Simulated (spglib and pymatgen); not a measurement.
## Al6GeW: one structure

An unreduced description of a crystal follows.

```yaml
crystal:
  lattice:
    - [-3.49132, 1.66202, -5.97925]
    - [-4.20254, -1.63436, -2.24032]
    - [-7.59412, -1.49357, 4.01910]
  atoms:
    - { symbol: Al, position: [0.26383, 0.12224, 0.19331] }
    - { symbol: Al, position: [0.51837, 0.36770, 0.94785] }
    - { symbol: Al, position: [0.77291, 0.10408, 0.70239] }
    - { symbol: Al, position: [0.27291, 0.35862, 0.44785] }
    - { symbol: Al, position: [0.76383, 0.86770, 0.44785] }
    - { symbol: Al, position: [0.51837, 0.85862, 0.94785] }
    - { symbol: Ge, position: [0.01837, 0.11316, 0.44785] }
    - { symbol: W, position: [0.01837, 0.11316, 0.94785] }
```

### Question
Reduce this cell to its standard setting and name the space group.

### Answer
Cubic, point group m-3, Pearson symbol cP8; the primitive cell holds 8 atoms. Sites, in one of the equivalent choices of origin:

Space group Pm-3 (No. 200); a = b = c = 5.035 Å, α = β = γ = 90.00°

```csv
atom,site,symmetry,x,y,z
Al,6f,mm2..,0.0000,0.5000,0.2455
Ge,1b,m-3.,0.5000,0.5000,0.5000
W,1a,m-3.,0.0000,0.0000,0.0000
```

Structure: Materials Project mp-1214809, relaxed with DFT. Analysis: spglib and pymatgen, 0.01 Å.
